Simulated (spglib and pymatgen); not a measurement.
The cell below is in an arbitrary setting: basis, origin, orientation and order of atoms are not standard.

```xyz
6
Lattice="-4.0971 0.0000 -8.7858 0.0000 4.0971 8.7858 4.0971 4.0971 8.7858" Properties=species:S:1:pos:R:3 pbc="T T T"
Sn     0.7049     2.2001     3.4395
Sn    -1.3437     4.2487     3.4395
Te     0.7049     4.2487     8.8815
Te    -1.3437     2.2001    -2.0026
Zr    -1.3437     2.2001     1.1238
Zr     0.7049     4.2487     5.7552
```

**Question.** Reduce this cell to its standard setting and name the space group.

**Answer.** Tetragonal, point group 4/mmm, Pearson symbol tP6; the primitive cell holds 6 atoms. Sites, in one of the equivalent choices of origin:

Space group P4/nmm, origin choice 1 (No. 129); a = b = 4.0971 Å, c = 8.7858 Å, α = β = γ = 90.00°

```json
[
 {"atom": "Zr", "site": "2c", "symmetry": "4mm", "x": "0.5000", "y": "0.0000", "z": "0.2636"},
 {"atom": "Sn", "site": "2a", "symmetry": "-4m2", "x": "0.0000", "y": "0.0000", "z": "0.0000"},
 {"atom": "Te", "site": "2c", "symmetry": "4mm", "x": "0.0000", "y": "0.5000", "z": "0.3806"}
]
```

Coordinates from mp-9289 of the Materials Project (computed, not measured). By spglib and pymatgen, symprec 0.01 Å.
